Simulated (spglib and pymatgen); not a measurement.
# KV2CrO7: one structure

Space group P2/c (No. 13); a = 8.369 Å, b = 4.934 Å, c = 6.979 Å, α = γ = 90.00°, β = 101.72°

| atom | site | symmetry | x | y | z |
|---|---|---|---|---|---|
| K | 2f | 2 | 0.5000 | 0.6015 | 0.2500 |
| V | 4g | 1 | 0.1733 | 0.0025 | 0.8766 |
| Cr | 2c | -1 | 0.0000 | 0.5000 | 0.0000 |
| O | 4g | 1 | 0.2096 | 0.6776 | 0.4810 |
| O | 4g | 1 | 0.3543 | 0.1293 | 0.3827 |
| O | 4g | 1 | 0.1151 | 0.1586 | 0.6129 |
| O | 2e | 2 | 0.0000 | 0.2837 | 0.2500 |

Problem. With the formal charges K +1, V +5, Cr +3, O -2, give the electrostatic site potentials and the Ewald energy per formula unit.

Solution. Ewald energy -495.15 eV per KV2CrO7 (-47775 kJ/mol). Potentials: K (2f) -17.60 V, V (4g) -48.96 V, Cr (2c) -28.80 V, O (4g at 0.210, 0.678, 0.481) 26.84 V, O (4g at 0.354, 0.129, 0.383) 20.62 V, O (4g at 0.115, 0.159, 0.613) 34.69 V, O (2e) 34.07 V (zero of potential: the cell average). This is the point-charge term alone, without repulsion, polarisation or covalency.

Structure: Materials Project mp-557215, relaxed with DFT. By spglib and pymatgen, symprec 0.01 Å.
